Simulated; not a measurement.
Relaxation of [AlH2(NMe3)]+ (start shape: pyramidal, angles summing to 284°). Method: PBE0/def2-TZVP, restricted as run.

Input for the program:
```yaml
crystal:
  periodic: [false, false, false]
  atoms:
    - { symbol: Al, position_ang: [-1.629, 0.0024, 1.1672] }
    - { symbol: H, position_ang: [-2.2751, -1.1166, 0.3598] }
    - { symbol: H, position_ang: [-2.2741, 1.1196, 0.3611] }
    - { symbol: C, position_ang: [-0.2795, -0.4302, -1.2481] }
    - { symbol: N, position_ang: [0.046, 0.0024, 0.1206] }
    - { symbol: C, position_ang: [0.9812, -0.926, 0.7713] }
    - { symbol: C, position_ang: [0.6226, 1.3555, 0.1028] }
    - { symbol: H, position_ang: [0.6063, -0.4279, -1.8865] }
    - { symbol: H, position_ang: [-1.0312, 0.2423, -1.6757] }
    - { symbol: H, position_ang: [-0.7018, -1.4391, -1.2256] }
    - { symbol: H, position_ang: [1.1306, -0.6226, 1.8138] }
    - { symbol: H, position_ang: [1.9482, -0.9376, 0.2633] }
    - { symbol: H, position_ang: [0.5641, -1.9365, 0.7646] }
    - { symbol: H, position_ang: [1.5588, 1.379, -0.4595] }
    - { symbol: H, position_ang: [-0.0837, 2.051, -0.3566] }
    - { symbol: H, position_ang: [0.8166, 1.6844, 1.1273] }
basis:
  gaussian: { orbitals: def2-TZVP }
hamiltonian:
  xc: pbe0
total_charge: 1
magnetization:
  spin_polarized: false
relax:
  f_tol: 0.004
  max_steps: 150
  escape_saddle: false
```

Output:

```
[...]
these checks for a lower state are left out or cut short: starts, cluster_reference, orbital_swaps, neighbouring_geometries, increment
integrals: 0.17 GiB planned
1458 factors; their error is unknown
mean field: 1.50 GiB planned
mean field -11363.89645575 eV, -417.6154920230 hartree, gradient 7.8e-6 eV, S^2 0.000000; 0 other end points of the search recorded, 0 dependent functions left out
the calculation of the forces begins
reference -11363.89649151 eV, -417.6154933374 hartree; 24, 24 occupied and 203, 203 virtual orbitals, 1458 factors
relax step  13: F+E_penalty+E_count = -11363.89645575 eV  Δ(F+E_penalty+E_count) = -1.062e-4 eV  max|allowed force component| = 2.625e-2 eV/Å  Δτ_max = 0.0064 Å  (32 SCF iters, accepted)
these checks for a lower state are left out or cut short: starts, cluster_reference, orbital_swaps, neighbouring_geometries, increment
integrals: 0.17 GiB planned
1458 factors; their error is unknown
mean field: 1.50 GiB planned
mean field -11363.89662326 eV, -417.6154981790 hartree, gradient 7.8e-6 eV, S^2 0.000000; 0 other end points of the search recorded, 0 dependent functions left out
the calculation of the forces begins
reference -11363.89665902 eV, -417.6154994930 hartree; 24, 24 occupied and 203, 203 virtual orbitals, 1458 factors
relax step  14: F+E_penalty+E_count = -11363.89662326 eV  Δ(F+E_penalty+E_count) = -1.675e-4 eV  max|allowed force component| = 1.096e-2 eV/Å  Δτ_max = 0.0267 Å  (31 SCF iters, accepted)
these checks for a lower state are left out or cut short: starts, cluster_reference, orbital_swaps, neighbouring_geometries, increment
integrals: 0.17 GiB planned
1458 factors; their error is unknown
mean field: 1.50 GiB planned
mean field -11363.89675947 eV, -417.6155031848 hartree, gradient 7.8e-6 eV, S^2 0.000000; 0 other end points of the search recorded, 0 dependent functions left out
the calculation of the forces begins
reference -11363.89679525 eV, -417.6155044996 hartree; 24, 24 occupied and 203, 203 virtual orbitals, 1458 factors
relax step  15: F+E_penalty+E_count = -11363.89675947 eV  Δ(F+E_penalty+E_count) = -1.362e-4 eV  max|allowed force component| = 1.975e-2 eV/Å  Δτ_max = 0.0427 Å  (31 SCF iters, accepted)
these checks for a lower state are left out or cut short: starts, cluster_reference, orbital_swaps, neighbouring_geometries, increment
integrals: 0.17 GiB planned
1458 factors; their error is unknown
mean field: 1.49 GiB planned
mean field -11363.89681550 eV, -417.6155052438 hartree, gradient 7.7e-6 eV, S^2 0.000000; 0 other end points of the search recorded, 0 dependent functions left out
the calculation of the forces begins
reference -11363.89685132 eV, -417.6155065602 hartree; 24, 24 occupied and 203, 203 virtual orbitals, 1458 factors
relax step  16: F+E_penalty+E_count = -11363.89681550 eV  Δ(F+E_penalty+E_count) = -5.603e-5 eV  max|allowed force component| = 2.749e-2 eV/Å  Δτ_max = 0.0638 Å  (29 SCF iters, accepted)
these checks for a lower state are left out or cut short: starts, cluster_reference, orbital_swaps, neighbouring_geometries, increment
integrals: 0.17 GiB planned
1458 factors; their error is unknown
mean field: 1.50 GiB planned
mean field evaluation 128: about -11363.8969 eV, gradient 2.9e-4 eV
mean field -11363.89686070 eV, -417.6155069046 hartree, gradient 7.9e-6 eV, S^2 0.000000; 0 other end points of the search recorded, 0 dependent functions left out
the calculation of the forces begins
reference -11363.89689650 eV, -417.6155082205 hartree; 24, 24 occupied and 203, 203 virtual orbitals, 1458 factors
relax step  17: F+E_penalty+E_count = -11363.89686070 eV  Δ(F+E_penalty+E_count) = -4.519e-5 eV  max|allowed force component| = 1.332e-2 eV/Å  Δτ_max = 0.0105 Å  (32 SCF iters, accepted)
these checks for a lower state are left out or cut short: starts, cluster_reference, orbital_swaps, neighbouring_geometries, increment
integrals: 0.17 GiB planned
1458 factors; their error is unknown
mean field: 1.49 GiB planned
mean field -11363.89687915 eV, -417.6155075829 hartree, gradient 7.9e-6 eV, S^2 0.000000; 0 other end points of the search recorded, 0 dependent functions left out
the calculation of the forces begins
reference -11363.89691496 eV, -417.6155088988 hartree; 24, 24 occupied and 203, 203 virtual orbitals, 1458 factors
relax step  18: F+E_penalty+E_count = -11363.89687915 eV  Δ(F+E_penalty+E_count) = -1.846e-5 eV  max|allowed force component| = 2.633e-3 eV/Å  Δτ_max = 0.0037 Å  (31 SCF iters, accepted)
these checks for a lower state are left out or cut short: starts, cluster_reference, orbital_swaps, neighbouring_geometries, increment
integrals: 0.17 GiB planned
1458 factors; their error is unknown
mean field: 1.49 GiB planned
mean field -11363.89688954 eV, -417.6155079646 hartree, gradient 7.9e-6 eV, S^2 0.000000; 0 other end points of the search recorded, 0 dependent functions left out
the calculation of the forces begins
reference -11363.89692536 eV, -417.6155092808 hartree; 24, 24 occupied and 203, 203 virtual orbitals, 1458 factors
relax step  19: F+E_penalty+E_count = -11363.89688954 eV  Δ(F+E_penalty+E_count) = -1.039e-5 eV  max|allowed force component| = 4.674e-3 eV/Å  Δτ_max = 0.0180 Å  (31 SCF iters, accepted)
these checks for a lower state are left out or cut short: starts, cluster_reference, orbital_swaps, neighbouring_geometries, increment
integrals: 0.17 GiB planned
1458 factors; their error is unknown
mean field: 1.50 GiB planned
mean field -11363.89689333 eV, -417.6155081039 hartree, gradient 7.9e-6 eV, S^2 0.000000; 0 other end points of the search recorded, 0 dependent functions left out
the calculation of the forces begins
reference -11363.89692915 eV, -417.6155094201 hartree; 24, 24 occupied and 203, 203 virtual orbitals, 1458 factors
relax step  20: F+E_penalty+E_count = -11363.89689333 eV  Δ(F+E_penalty+E_count) = -3.790e-6 eV  max|allowed force component| = 4.107e-3 eV/Å  Δτ_max = 0.0137 Å  (31 SCF iters, accepted)
these checks for a lower state are left out or cut short: starts, cluster_reference, orbital_swaps, neighbouring_geometries, increment
integrals: 0.17 GiB planned
1458 factors; their error is unknown
mean field: 1.49 GiB planned
mean field -11363.89689773 eV, -417.6155082654 hartree, gradient 7.9e-6 eV, S^2 0.000000; 0 other end points of the search recorded, 0 dependent functions left out
the calculation of the forces begins
reference -11363.89693354 eV, -417.6155095818 hartree; 24, 24 occupied and 203, 203 virtual orbitals, 1458 factors
relax step  21: F+E_penalty+E_count = -11363.89689773 eV  Δ(F+E_penalty+E_count) = -4.395e-6 eV  max|allowed force component| = 1.837e-3 eV/Å  Δτ_max = 0.0013 Å  (32 SCF iters, accepted)
integrals: 0.17 GiB planned
1458 factors; their error is unknown
mean field: 1.49 GiB planned
mean field evaluation 160: about -11363.9024 eV, gradient 5.4e-1 eV
mean field -11363.89689773 eV, -417.6155082654 hartree, gradient 7.9e-6 eV, S^2 0.000000; 1 other end points of the search recorded, 0 dependent functions left out
the calculation of the forces begins
reference -11363.89693354 eV, -417.6155095818 hartree; 24, 24 occupied and 203, 203 virtual orbitals, 1458 factors
Total energy: -11363.89693354 eV, -417.6155095818 hartree
Atom 0 at    -1.802834    -0.008793     0.760130 Å, force     0.001837     0.000384     0.000285 eV/Å
Atom 1 at    -2.165396    -1.429096     1.301640 Å, force    -0.000362    -0.000048     0.000256 eV/Å
Atom 2 at    -2.492446     1.379324     0.561344 Å, force    -0.000402    -0.000132     0.000163 eV/Å
Atom 3 at    -0.164295    -0.387438    -1.374101 Å, force     0.000525     0.000420     0.000430 eV/Å
Atom 4 at     0.020933     0.014542     0.044880 Å, force    -0.001729    -0.000837    -0.001655 eV/Å
Atom 5 at     0.899177    -0.965356     0.730421 Å, force    -0.000001     0.000244    -0.000398 eV/Å
Atom 6 at     0.624483     1.368633     0.104982 Å, force     0.000204     0.000170    -0.000195 eV/Å
Atom 7 at     0.802408    -0.409498    -1.883532 Å, force     0.000087    -0.000189     0.000085 eV/Å
Atom 8 at    -0.807797     0.333022    -1.885100 Å, force     0.000173    -0.000180     0.000175 eV/Å
Atom 9 at    -0.604599    -1.386328    -1.424571 Å, force    -0.000108     0.000142    -0.000102 eV/Å
Atom 10 at     1.037874    -0.671553     1.771402 Å, force    -0.000084    -0.000198     0.000485 eV/Å
Atom 11 at     1.873319    -0.991913     0.236643 Å, force     0.000114     0.000082     0.000241 eV/Å
Atom 12 at     0.447835    -1.956639     0.693662 Å, force    -0.000115    -0.000103    -0.000112 eV/Å
Atom 13 at     1.596984     1.358257    -0.392619 Å, force     0.000086     0.000036     0.000142 eV/Å
Atom 14 at    -0.027802     2.087407    -0.390593 Å, force    -0.000114    -0.000032    -0.000064 eV/Å
Atom 15 at     0.762156     1.665529     1.145212 Å, force    -0.000112     0.000243     0.000265 eV/Å
Dipole moment:     0.050195     0.002203    -0.013609 e Å
```

Vibrations at the relaxed geometry, end of the output:

```
Atom 9 at    -0.604599    -1.386328    -1.424570 Å, force     0.000101    -0.000087    -0.000169 eV/Å
Atom 10 at     1.037874    -0.671553     1.771402 Å, force    -0.000024    -0.000375     0.000434 eV/Å
Atom 11 at     1.873319    -0.991913     0.236643 Å, force     0.000155     0.000109     0.000086 eV/Å
Atom 12 at     0.447835    -1.956639     0.693662 Å, force    -0.000267    -0.000165    -0.000235 eV/Å
Atom 13 at     1.596983     1.358257    -0.392619 Å, force     0.000121     0.000069     0.000153 eV/Å
Atom 14 at    -0.027802     2.087407    -0.390593 Å, force    -0.000225    -0.000308    -0.000155 eV/Å
Atom 15 at     0.762156     1.665529     1.145212 Å, force    -0.000050     0.000249     0.000172 eV/Å
Dipole moment:     0.050188     0.002204    -0.013597 e Å
Vibrations: 59.31 134.96 191.17 221.53 268.27 277.23 314.18 393.68 402.56 516.16 561.69 581.25 722.13 832.90 1010.16 1012.09 1065.87 1108.53 1119.15 1265.32 1269.14 1273.45 1438.87 1444.02 1473.22 1473.88 1477.22 1484.39 1504.71 1507.30 1508.52 2006.59 2053.19 3045.43 3060.72 3063.07 3133.19 3139.71 3148.78 3149.73 3166.81 3168.77 cm⁻¹, zero-point energy 3.722554 eV
```

Outcome: the intended bonds are there, in a shape that is planar with angles of 111°, 111° and 139°; minimum. Bonds are judged by distance (1.2 times the sum of covalent radii, 1.32 for bridging hydrogen, 1.5 where pieces are held stiffly; atoms across a flat four-ring of two O, N, S or halogen bridges, and doubly bridged s-block atoms, are not joined).
